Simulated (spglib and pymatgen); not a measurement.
**NdSe in Fm-3m**

Space group Fm-3m (No. 225); a = b = c = 5.974 Å, α = β = γ = 90.00°

```csv
atom,site,symmetry,x,y,z
Nd,4a,m-3m,0.0000,0.0000,0.0000
Se,4b,m-3m,0.5000,0.5000,0.5000
```

### Question
Expand the sites to the full conventional cell.

### Answer
8 atoms, in fractional coordinates:

| atom | x | y | z |
|---|---|---|---|
| Nd | 0.0000 | 0.0000 | 0.0000 |
| Nd | 0.0000 | 0.5000 | 0.5000 |
| Nd | 0.5000 | 0.0000 | 0.5000 |
| Nd | 0.5000 | 0.5000 | 0.0000 |
| Se | 0.0000 | 0.0000 | 0.5000 |
| Se | 0.0000 | 0.5000 | 0.0000 |
| Se | 0.5000 | 0.0000 | 0.0000 |
| Se | 0.5000 | 0.5000 | 0.5000 |

Coordinates from mp-1453 of the Materials Project (computed, not measured). (spglib and pymatgen; tolerance 0.01 Å.)
